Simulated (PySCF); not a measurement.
Gas-phase reaction: 2 C3H4 (allene) + 4 H ⇌ 3 C2H4

Method: PySCF energies plus ideal-gas RRHO corrections (1 bar). The comparison is the NASA 1993 polynomial table, which mixes measured and estimated data. † marks an energy on the PBE0/def2-TZVP geometry and frequencies. MP2 freezes the core. Open shells (unrestricted): H (multiplicity 2); the rest are closed-shell singlets. For this reaction the table lies outside the span of B3LYP, CCSD(T), M06-2X, MP2, PBE0, r2SCAN, ωB97M-V, ωB97X-V in their largest bases here; which side is off was not settled. MP2 isn't extrapolated to the basis-set limit.

MP2/def2-TZVPP† gives ΔH°(298 K) = -1042.3 kJ.

What does LDA/def2-TZVP† give, and where does the table lie?

LDA/def2-TZVP†: -1102.8 kJ. Table: -1096.3 kJ.
